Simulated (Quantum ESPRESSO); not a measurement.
Rb$_{2}$NaSbI$_{6}$: field gradients at the nuclei

```xyz
10
Lattice="0.0000 6.1701 6.1701 6.1701 0.0000 6.1701 6.1701 6.1701 0.0000" Properties=species:S:1:pos:R:3 pbc="T T T"
Rb     9.2552     9.2552     9.2552
Rb     3.0851     3.0851     3.0851
Na     6.1701     6.1701     6.1701
Sb     0.0000     0.0000     0.0000
I      3.0237     6.1701     6.1701
I      9.3165     6.1701     6.1701
I      6.1701     3.0237     6.1701
I      6.1701     9.3165     6.1701
I      6.1701     6.1701     3.0237
I      6.1701     6.1701     9.3165
```
The cell comes from the Materials Project (a computed structure). It is Rb2NaSbI6 in Fm-3m; whether this form has been observed was not checked. Stability against distortions was not tested.

Principal values are ordered |Vxx| ≤ |Vyy| ≤ |Vzz|, η = (Vxx − Vyy)/Vzz, and C_Q = eQVzz/h is given by its size. Cores are frozen. I had no test against all-electron runs. Spin–orbit coupling is left out, a limit on I.

Quadrupole moments taken as inputs (sizes, barn, from the tables of PySCF and pymatgen): ⁸⁵Rb 0.276, ²³Na 0.104, ¹²¹Sb 0.543, ¹²⁷I 0.696.

### Question
What do the calculations give at each independent site (field gradients by PBE PAW (JTH datasets; density from pw.x of a modified build of Quantum ESPRESSO, gradients reconstructed from it by a script), 30 Ha, k-mesh 3×3×3 through Γ)?

### Answer
```tsv
site	site symmetry	Vzz (10²¹ V/m²)	η_Q	∣C_Q∣ (MHz)
Rb (atoms 1, 2)	-43m	0	–	0 (⁸⁵Rb)
Na (atom 3)	m-3m	0	–	0 (²³Na)
Sb (atom 4)	m-3m	0	–	0 (¹²¹Sb)
I (atoms 5, 6, 7, 8, 9, 10)	4mm	41.15	0.00	692 (¹²⁷I)
```
